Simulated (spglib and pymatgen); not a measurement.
Simulated powder pattern, Fe Kα, λ = 1.93735 Å (kinematic, ideal powder, no thermal factors, no anomalous dispersion; the 14 strongest lines at most, above 1 %, up to 2θ = 90°):

```json
[
 {"2θ (°)": "30.17", "I/Imax (%)": "71"},
 {"2θ (°)": "30.23", "I/Imax (%)": "21"},
 {"2θ (°)": "35.24", "I/Imax (%)": "61"},
 {"2θ (°)": "35.36", "I/Imax (%)": "45"},
 {"2θ (°)": "35.67", "I/Imax (%)": "95"},
 {"2θ (°)": "36.00", "I/Imax (%)": "100"},
 {"2θ (°)": "37.09", "I/Imax (%)": "26"},
 {"2θ (°)": "37.51", "I/Imax (%)": "28"},
 {"2θ (°)": "56.99", "I/Imax (%)": "29"},
 {"2θ (°)": "57.67", "I/Imax (%)": "22"},
 {"2θ (°)": "62.73", "I/Imax (%)": "70"},
 {"2θ (°)": "62.86", "I/Imax (%)": "19"},
 {"2θ (°)": "64.00", "I/Imax (%)": "16"},
 {"2θ (°)": "75.22", "I/Imax (%)": "16"}
]
```

Task: Pick the candidate that matches the pattern.
A. CsCrCuF6, Imma (No. 74), a = 7.3117 Å, b = 7.4308 Å, c = 10.6355 Å, α = β = γ = 90.00°
B. CsMnCrF6, Imma (No. 74), a = 7.5111 Å, b = 7.6362 Å, c = 10.8527 Å, α = β = γ = 90.00°
C. CsFeCuF6, Imma (No. 74), a = 7.3123 Å, b = 7.5342 Å, c = 10.6271 Å, α = β = γ = 90.00°
D. CsCrCoF6, Imma (No. 74), a = 7.4316 Å, b = 7.4444 Å, c = 10.6817 Å, α = β = γ = 90.00°

Result: A, CsCrCuF6, Imma (No. 74), a = 7.3117 Å, b = 7.4308 Å, c = 10.6355 Å, α = β = γ = 90.00°

Other candidates: CsMnCrF6, DFT-relaxed, Materials Project mp-1228863; CsCrCoF6, DFT-relaxed, Materials Project mp-1225975; CsFeCuF6, DFT-relaxed, Materials Project mp-1228920.

Coordinates from mp-1228892 of the Materials Project (computed, not measured). Analysis: spglib and pymatgen, 0.01 Å.
